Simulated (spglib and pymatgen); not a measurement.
**Yb2Sn in P6₃/mmc**

```cif
data_Sn2Yb4
_chemical_formula_sum 'Yb4 Sn2'
_space_group_name_H-M_alt 'P63/mmc'
_space_group_IT_number 194
_space_group_name_Hall '-P 6c 2c'
_cell_length_a 5.36678
_cell_length_b 5.36678
_cell_length_c 7.05477
_cell_angle_alpha 90.000
_cell_angle_beta 90.000
_cell_angle_gamma 120.000
loop_
_atom_site_label
_atom_site_type_symbol
_atom_site_symmetry_multiplicity
_atom_site_Wyckoff_symbol
_atom_site_fract_x
_atom_site_fract_y
_atom_site_fract_z
_atom_site_occupancy
Yb1 Yb 2 a 0.00000 0.00000 0.00000 1
Yb2 Yb 2 c 0.33333 0.66667 0.25000 1
Sn1 Sn 2 d 0.66667 0.33333 0.25000 1
```

What layers does a cut along (101) meet, and what is the surface unit cell?

Surface mesh 5.367 Å × 8.864 Å, angle 107.6°, area 45.34 Å². The stacking repeats (up to a lateral shift) every 3.881 Å. Layers (atoms within 0.1 Å grouped), per mesh:

```
layer  height (Å)  atoms  gap to next (Å)
-----  ----------  -----  ---------------
1            0.00     Yb             0.32
2            0.32     Yb             0.32
3            0.65     Yb             1.29
4            1.94     Sn             0.32
5            2.26     Yb             0.32
6            2.59     Sn             1.29
```

Coordinates from mp-570050 of the Materials Project (computed, not measured). Analysis: spglib and pymatgen, 0.01 Å.
